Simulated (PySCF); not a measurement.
Gas-phase reaction: AlCl2OH + Al + OH = Al2O2 + 2 HCl

Energies from PySCF, thermal terms from the rigid-rotor harmonic-oscillator model, ideal gas at 1 bar. † marks an energy on the PBE0/def2-TZVP geometry and frequencies; other levels use their own. CCSD(T) freezes the core. Open shells (unrestricted): Al (multiplicity 2), OH (multiplicity 2); the rest are closed-shell singlets. Spin-orbit splitting is ignored; it lowers the true energy and changes the entropy of Al, OH. B3LYP is the form with VWN-RPA correlation. AlCl2OH: computed as isolated molecules; such fragments, hydroxides, amides, oligomers or adducts are transient or little studied in the gas. CCSD(T) isn't extrapolated to the basis-set limit. Strong static correlation: Al2O2. Warning, large T1 diagnostic: Al2O2 (CCSD(T)/def2-TZVPP†).

CCSD(T)/def2-TZVPP† gives ΔH°(298 K) = -198 kJ.

Problem. What do PBE0/def2-TZVP, B3LYP/def2-TZVP†, ωB97X-V/def2-TZVP† give?

Solution. PBE0/def2-TZVP: -160 kJ; B3LYP/def2-TZVP†: -180 kJ; ωB97X-V/def2-TZVP†: -125 kJ. For scale, ΔH°(298 K) is -198 kJ at this level, -156 kJ at ωB97M-V/def2-TZVP†, and runs from -483 to 130 kJ over the 19 levels computed.
